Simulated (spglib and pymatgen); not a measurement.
```cif
data_B2Co8Er2
_chemical_formula_sum 'Er2 Co8 B2'
_space_group_name_H-M_alt 'P6/mmm'
_space_group_IT_number 191
_space_group_name_Hall '-P 6 2'
_cell_length_a 4.96719
_cell_length_b 4.96719
_cell_length_c 6.84384
_cell_angle_alpha 90.000
_cell_angle_beta 90.000
_cell_angle_gamma 120.000
loop_
_atom_site_label
_atom_site_type_symbol
_atom_site_symmetry_multiplicity
_atom_site_Wyckoff_symbol
_atom_site_fract_x
_atom_site_fract_y
_atom_site_fract_z
_atom_site_occupancy
Er1 Er 1 a 0.00000 0.00000 0.00000 1
Er2 Er 1 b 0.00000 0.00000 0.50000 1
Co1 Co 2 c 0.33333 0.66667 0.00000 1
Co2 Co 6 i 0.50000 0.50000 0.28813 1
B1 B 2 d 0.33333 0.66667 0.50000 1
```

Problem. Decompose the zone-centre vibrations into irreducible representations and say which are IR or Raman active.

Solution. Point group 6/mmm, 12 atoms in the primitive cell, 36 modes. Γ = A1g + 3B1g + B2g + 2E1g + 3E2g + 5A2u + B1u + B2u + 6E1u + E2u. Acoustic: A2u + E1u. IR active: 4A2u + 5E1u. Raman active: A1g + 2E1g + 3E2g. Silent: 3B1g + B2g + B1u + B2u + E2u. (Labels as in phonopy's character tables, standard setting.)

Structure: Materials Project mp-1103089, relaxed with DFT. (spglib and pymatgen; tolerance 0.01 Å.)
